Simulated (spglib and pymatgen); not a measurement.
# SrLiAlF6: a form to analyse

This cell was written in a non-standard basis with a shifted origin.

```xyz
18
Lattice="7.6112 6.6824 -5.2738 0.3961 -4.3445 -2.5246 -3.4512 -5.9844 -5.3378" Properties=species:S:1:pos:R:3 pbc="T T T"
Al     4.8241     0.3055    -7.0970
Al     0.2453    -1.8609    -4.0875
F      1.1510    -3.0887    -3.1196
F      0.6413    -2.6111    -5.6828
F      3.2590    -0.5972    -7.0764
F      4.3145    -2.8113   -10.5896
F      5.4208    -0.4712    -8.6155
F      0.0446    -5.4289    -5.0937
F     -0.8087    -7.2829    -6.6469
F      1.8104    -0.9583    -4.1082
F     -0.1788    -4.8293    -7.4476
F      4.4280     1.0556    -5.5017
F      1.7970    -2.7106    -9.0747
F      6.2742     1.3829    -7.0623
Li     2.5233    -3.6842   -10.6555
Li    -0.9052    -3.8557    -5.8667
Sr     2.7327    -2.9500    -6.8546
Sr     4.6147    -0.4287   -10.8980
```

Reduce this cell to its standard setting and name the space group.

Trigonal, point group -3m, Pearson symbol hP18; the primitive cell holds 18 atoms. Sites, in one of the equivalent choices of origin:

Space group P-31c (No. 163); a = 5.0404 Å, b = 5.0404 Å, c = 10.2466 Å, α = 90.00°, β = 90.00°, γ = 120.00°

```csv
atom,site,symmetry,x,y,z
Li,2c,3.2,0.3333,0.6667,0.2500
Sr,2b,-3..,0.0000,0.0000,0.0000
Al,2d,3.2,0.6667,0.3333,0.2500
F,12i,1,0.3861,0.0279,0.1490
```

The structure is the DFT-relaxed one (GGA, GGA+U or r2SCAN) of Materials Project entry mp-6591. Worked out with spglib and pymatgen to 0.01 Å.
